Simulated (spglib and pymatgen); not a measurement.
A powder of V5P3 is hexagonal.

Simulated powder pattern, Cu Kα, λ = 1.54184 Å (kinematic, ideal powder, no thermal factors, no anomalous dispersion; the 18 strongest lines at most, above 1 %, up to 2θ = 90°):

```
2θ (°)  I/Imax (%)
------  ----------
14.79           10
29.83           17
31.92          7.9
37.58           16
39.81           39
40.59           25
44.25          100
45.42           65
46.12           95
58.83          8.2
66.73           22
68.78          5.6
71.41           14
72.28          7.4
72.47           20
74.78           14
80.22          8.3
85.84          6.8
```

Question: What lattice and cell parameters give these lines?

Answer: Centring P, a = 6.9173 Å, b = 6.9173 Å, c = 4.7863 Å, α = 90.00°, β = 90.00°, γ = 120.00°. Lines: 14.79° (1 0 -1 0), 29.83° (2 0 -2 0), 31.92° (1 1 -2 1), 37.58° (0002), 39.81° (2 1 -3 0), 40.59° (1 0 -1 2), 44.25° (2 1 -3 1), 45.42° (3 0 -3 0), 46.12° (1 1 -2 2), 58.83° (3 1 -4 1), 66.73° (2 2 -4 2), 68.78° (3 1 -4 2), 71.41° (3 2 -5 1), 72.28° (4 1 -5 0), 72.47° (2 1 -3 3), 74.78° (4 0 -4 2), 80.22° (0004), 85.84° (4 2 -6 0). The structure behind the pattern has space group P6₃/mcm (No. 193); the lines alone need not fix it.

The structure is the DFT-relaxed one (GGA, GGA+U or r2SCAN) of Materials Project entry mp-1188605. Analysis: spglib and pymatgen, 0.01 Å.
